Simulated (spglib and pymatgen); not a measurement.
Ba₂CeSnO₆ in Fm-3m

Space group Fm-3m (No. 225); a = b = c = 8.659 Å, α = β = γ = 90.00°

```
atom  site  symmetry       x       y       z
----  ----  --------  ------  ------  ------
Ba      8c      -43m  0.2500  0.2500  0.2500
Ce      4a      m-3m  0.0000  0.0000  0.0000
Sn      4b      m-3m  0.5000  0.5000  0.5000
O      24e      4m.m  0.0000  0.0000  0.2579
```

Q: List all atoms of the conventional cell.

A: 40 atoms, in fractional coordinates:

```csv
atom,x,y,z
Ba,0.2500,0.2500,0.2500
Ba,0.2500,0.2500,0.7500
Ba,0.2500,0.7500,0.2500
Ba,0.2500,0.7500,0.7500
Ba,0.7500,0.2500,0.2500
Ba,0.7500,0.2500,0.7500
Ba,0.7500,0.7500,0.2500
Ba,0.7500,0.7500,0.7500
Ce,0.0000,0.0000,0.0000
Ce,0.0000,0.5000,0.5000
Ce,0.5000,0.0000,0.5000
Ce,0.5000,0.5000,0.0000
Sn,0.0000,0.0000,0.5000
Sn,0.0000,0.5000,0.0000
Sn,0.5000,0.0000,0.0000
Sn,0.5000,0.5000,0.5000
O,0.0000,0.0000,0.2579
O,0.0000,0.0000,0.7421
O,0.0000,0.2421,0.5000
O,0.0000,0.2579,0.0000
O,0.0000,0.5000,0.2421
O,0.0000,0.5000,0.7579
O,0.0000,0.7421,0.0000
O,0.0000,0.7579,0.5000
O,0.2421,0.0000,0.5000
O,0.2421,0.5000,0.0000
O,0.2579,0.0000,0.0000
O,0.2579,0.5000,0.5000
O,0.5000,0.0000,0.2421
O,0.5000,0.0000,0.7579
O,0.5000,0.2421,0.0000
O,0.5000,0.2579,0.5000
O,0.5000,0.5000,0.2579
O,0.5000,0.5000,0.7421
O,0.5000,0.7421,0.5000
O,0.5000,0.7579,0.0000
O,0.7421,0.0000,0.0000
O,0.7421,0.5000,0.5000
O,0.7579,0.0000,0.5000
O,0.7579,0.5000,0.0000
```

The structure is the DFT-relaxed one (GGA, GGA+U or r2SCAN) of Materials Project entry mp-1521094. By spglib and pymatgen, symprec 0.01 Å.
